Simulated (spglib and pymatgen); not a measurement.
```
CELL_PARAMETERS angstrom
     -2.08223     2.08223     4.82036
      2.08223    -2.08223     4.82036
      2.08223     2.08223    -4.82036
ATOMIC_POSITIONS crystal
  La 0.00496 0.00496 0.00000
  Co 0.66193 0.66193 0.00000
  Si 0.42530 0.42530 0.00000
  Si 0.26141 0.76141 0.50000
  Si 0.76141 0.26141 0.50000
```

### Question
Give the reciprocal lattice vectors (with 2π) and the volume of the Brillouin zone.

### Answer
rows in 1/Å:
```
0.0000  1.5088  0.6517
1.5088  0.0000  0.6517
1.5088  1.5088  0.0000
```

Zone volume 2.967 Å⁻³.

### Question
Reduce the Γ-centred 15×15×15 Monkhorst–Pack mesh by symmetry and time reversal: how many points are left?

### Answer
288 of 3375.

Structure: Materials Project mp-1068559, relaxed with DFT. (spglib and pymatgen; tolerance 0.01 Å.)
